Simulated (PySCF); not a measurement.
Gas-phase reaction: 2 AlOH + HOCl = Al(OH)3 + AlCl

Energies from PySCF, thermal terms from the rigid-rotor harmonic-oscillator model, ideal gas at 1 bar. S°(298 K) at PBE0/def2-TZVP differs from the NASA 1993 table for AlOH (+24 J/mol/K); whether the harmonic model or the table's entry is off was not settled. † marks an energy on the PBE0/def2-TZVP geometry and frequencies; other levels use their own. MP2 freezes the core. All species are closed-shell singlets. Al(OH)3: computed as isolated molecules; such fragments, hydroxides, amides, oligomers or adducts are transient or little studied in the gas. MP2 isn't extrapolated to the basis-set limit; its ΔH°(298 K) is -624.9 kJ in def2-SVP and -633.9 kJ in def2-TZVPP. The harmonic model lacks anharmonicity and excited electronic states, which grow with temperature; levels with a mode under 35 cm⁻¹ are left out. Soft modes under 120 cm⁻¹ make the harmonic entropy rough for AlOH.

ΔH° and ΔS° at 298 K: HF/def2-TZVP† -623 kJ, -186 J/K; MP2/def2-TZVPP† -634 kJ, -186 J/K; PBE0/def2-QZVP† -590 kJ, -186 J/K; PBE0/def2-TZVP -589 kJ, -186 J/K.

Task: With the heat capacities included, give log10 K (1 bar) at 500, 800, 1000, 1200, 2500 K from HF/def2-TZVP†, MP2/def2-TZVPP†, PBE0/def2-QZVP†, PBE0/def2-TZVP.

Result: 
```tsv
T (K)	HF/def2-TZVP†	MP2/def2-TZVPP†	PBE0/def2-QZVP†	PBE0/def2-TZVP
500	55.3	56.5	51.9	51.9
800	31.0	31.8	28.9	28.9
1000	22.9	23.5	21.2	21.2
1200	17.6	18.1	16.2	16.1
2500	3.8	4.0	3.1	3.1
```
